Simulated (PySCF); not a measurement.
Gas-phase reaction: GaF + GaCl3 ⇌ ClF + 2 GaCl

Energies from PySCF, thermal terms from the rigid-rotor harmonic-oscillator model, ideal gas at 1 bar. † marks an energy on the PBE0/def2-TZVP geometry and frequencies; other levels use their own. CCSD(T) freezes the core. 6-31G* has spherical d functions here. All species are closed-shell singlets. B3LYP is the form with VWN-RPA correlation. Ga: all electrons, no relativistic terms. CCSD(T) isn't extrapolated to the basis-set limit; its ΔH°(298 K) is 519.5 kJ in def2-SVP and 500.8 kJ in def2-TZVPP. The harmonic model lacks anharmonicity and excited electronic states, which grow with temperature; levels with a mode under 35 cm⁻¹ are left out.

ΔH° and ΔS° at 298 K: B3LYP/6-31G* 434 kJ, 145 J/K; CCSD(T)/def2-TZVPP† 501 kJ, 144 J/K; HF/6-31G* 489 kJ, 147 J/K; HF/def2-TZVP† 503 kJ, 144 J/K; PBE/def2-SVP 467 kJ, 143 J/K.

Q: With the heat capacities included, give log10 K (1 bar) at 1200, 1400, 1600, 1800, 2000 K from B3LYP/6-31G*, CCSD(T)/def2-TZVPP†, HF/6-31G*, HF/def2-TZVP†, PBE/def2-SVP.

A: 
```
T (K)  B3LYP/6-31G*  CCSD(T)/def2-TZVPP†  HF/6-31G*  HF/def2-TZVP†  PBE/def2-SVP
-----  ------------  -------------------  ---------  -------------  ------------
1200          -11.6                -14.5      -13.8          -14.6         -13.1
1400           -8.9                -11.4      -10.8          -11.5         -10.2
1600           -6.9                 -9.1       -8.6           -9.2          -8.1
1800           -5.4                 -7.4       -6.9           -7.4          -6.4
2000           -4.2                 -5.9       -5.5           -6.0          -5.1
```
